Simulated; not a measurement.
How far to go with the k-point mesh: Li2ZrN2 (P3m1, 5 atoms in the cell)

```xyz
5
Lattice="3.2881 0.0000 0.0000 -1.6441 2.8476 0.0000 0.0000 0.0000 5.4501" Properties=species:S:1:pos:R:3 pbc="T T T"
Li     1.6441     0.9492     2.1405
Li     0.0000     1.8984     3.3596
Zr     0.0000     0.0000     0.0000
N      1.6441     0.9492     4.2342
N      0.0000     1.8984     1.2159
```

Method: PBEsol, default PAW files made with PBE (plane waves).

Base settings: basis.ecutwfc = 420 eV; kpoints.mp_grid.grid = 9 9 5; hamiltonian.xc = pbesol; hamiltonian.pseudopotentials = {kind: paw} (the program's default PAW files); scf.occupations.method = fermi_dirac; scf.occupations.width = 0.02 eV.

The second cell is the first with its lattice scaled by 0.98.

Only quantities that move along the ladder and can be compared are tabulated.

The count of work is k-points × plane waves × bands × iterations; it is no time. 

The starting cell comes from a database of computed structures (which also holds hypothetical and non-ambient phases and stackings), without a prior relaxation at this level. Its lattice was rescaled by up to half a per cent. One atom was moved a little off its site on purpose. In the base run, with a pressure of about -4 GPa the cell is away from its equilibrium volume at this level. The program's pressure includes its estimate of the finite-basis (Pulay) stress.

```csv
kpoints.mp_grid.grid,free energy less the last step's (meV/atom),energy of the compressed cell less the first (meV/atom),pressure (GPa),largest difference of a force vector from the last step's (eV/Å),gap on the mesh (eV),count of work / last
2 2 1,144.45,7.24,-3.30,0.519,1.539,0.0026
2 2 2,188.07,10.40,-2.40,0.415,1.368,0.0052
3 3 2,37.27,4.28,-4.01,0.117,1.838,0.0078
4 4 2,10.41,2.67,-4.36,0.044,1.646,0.010
5 5 3,3.69,2.75,-4.38,0.014,1.791,0.016
6 6 3,1.33,2.49,-4.41,0.007,1.706,0.022
7 7 4,0.49,2.46,-4.41,0.004,1.725,0.037
8 8 4,0.18,2.46,-4.42,0.002,1.672,0.046
9 9 5,0.08,2.45,-4.42,0.001,1.715,0.065
10 10 5,0.02,2.47,-4.42,0.000,1.688,0.076
11 11 6,0.01,2.46,-4.42,0.000,1.696,0.11
12 12 7,0.01,2.45,-4.42,0.000,1.681,0.15
13 13 7,0.00,2.46,-4.42,0.000,1.694,0.16
15 15 8,0.00,2.45,-4.42,0.000,1.686,0.25
17 17 9,0.00,2.45,-4.42,0.000,1.685,0.34
18 18 10,0.00,2.45,-4.42,0.000,1.673,0.43
20 20 11,0.00,2.45,-4.42,0.000,1.676,0.56
22 22 12,0.00,2.45,-4.42,0.000,1.673,0.74
25 25 13,0.00,2.46,-4.42,0.000,1.679,1.0
```

Coarsest kpoints.mp_grid.grid that holds the energy of the compressed cell less the first within 0.5 meV/atom of the last step, with all finer ones: 4 4 2, at 0.010 of the last step's count of work; the step before is off by 1.8 meV/atom.

Coarsest kpoints.mp_grid.grid that holds the free energy within 5 meV/atom of the last step, with all finer ones: 5 5 3, at 0.016 of the last step's count of work; the step before is off by 10 meV/atom.

Coarsest kpoints.mp_grid.grid that holds the forces within 0.01 eV/Å of the last step, with all finer ones: 6 6 3, at 0.022 of the last step's count of work; the step before is off by 0.014 eV/Å.

The energy difference between the two cells stays within 1 meV/atom of the last step's from 4 4 2 on, the total only from 7 7 4 on: much of the error is common to both cells and cancels.

The gap on the mesh jumps up and down from mesh to mesh; it is no smooth measure of convergence.

Keys are those of the program.
